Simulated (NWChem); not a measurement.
System: C2H6AlFO; SMILES [OH][Al]([CH2]C)[F]

```xyz
11

Al     0.0162    -0.5585    -0.0037
F      0.9363    -1.9515     0.0140
C      0.8648     1.1877    -0.0268
C     -0.0684     2.3975     0.0231
H      1.5019     1.2230    -0.9301
H      1.5841     1.2119     0.8125
H     -0.6761     2.4085     0.9412
H     -0.7754     2.4055    -0.8210
H      0.4899     3.3476    -0.0095
O     -1.6723    -0.7178    -0.0062
H     -2.1619    -1.5414     0.0011
```
Atoms are numbered in this order, from 1.

Program: NWChem. Coordinates come from a PBE0/def2-SVP optimisation. Ions are spin-unrestricted doublets at the neutral geometry. Hybrids' shares of exact exchange are those that their runs print; pure functionals count as 0. The functionals differ in more than this share.

| row | share of exact exchange | ΔSCF ionisation energy minus −ε(HOMO) (eV) |
|---|---|---|
| PBE/def2-SVP | 0.00 | 3.19 |
| LDA (Slater exchange, VWN5)/def2-SVP | 0.00 | 3.25 |
| B3LYP/def2-SVP | 0.20 | 2.49 |
| M06-2X/def2-SVP | 0.54 | 1.33 |
| Hartree-Fock/def2-SVP | 1.00 | withheld |

### Question
Fit a straight line of the last column on the one before it, predict the withheld value, and compare with the run.

### Answer

1. Means of the 4 shown rows: x = 0.185, y = 2.565. Slope Σ(x − x̄)(y − ȳ)/Σ(x − x̄)² = -0.6819/0.1947 = -3.502; intercept 3.213.
2. The shown rows scatter about the line by 0.025 (root mean square); the largest residual is +0.04, at LDA (Slater exchange, VWN5)/def2-SVP.
3. At x = 1.00 (Hartree-Fock/def2-SVP; beyond the shown range) the line gives -0.29.
4. The run gives -1.46, -1.17 from the line, 47.0 times the scatter. The line crosses zero at a share of 0.92.
